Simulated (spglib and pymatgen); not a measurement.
Space group Pnma (No. 62); a = 5.3801 Å, b = 7.4923 Å, c = 5.2555 Å, α = β = γ = 90.00°

```json
[
 {"atom": "Sm", "site": "4c", "symmetry": ".m.", "x": "0.0541", "y": "0.2500", "z": "0.9881"},
 {"atom": "Co", "site": "4b", "symmetry": "-1", "x": "0.0000", "y": "0.0000", "z": "0.5000"},
 {"atom": "O", "site": "4c", "symmetry": ".m.", "x": "0.4857", "y": "0.2500", "z": "0.0802"},
 {"atom": "O", "site": "8d", "symmetry": "1", "x": "0.2070", "y": "0.5421", "z": "0.2049"}
]
```

Q: How many optical modes are there at Γ, of which symmetry, and which show in IR and Raman spectra?

A: Point group mmm, 20 atoms in the primitive cell, 60 modes. Γ = 7Ag + 5B1g + 7B2g + 5B3g + 8Au + 10B1u + 8B2u + 10B3u. Acoustic: B1u + B2u + B3u. IR active: 9B1u + 7B2u + 9B3u. Raman active: 7Ag + 5B1g + 7B2g + 5B3g. Silent: 8Au. (Labels as in phonopy's character tables, standard setting.)

The structure is the DFT-relaxed one (GGA, GGA+U or r2SCAN) of Materials Project entry mp-20016. Worked out with spglib and pymatgen to 0.01 Å.
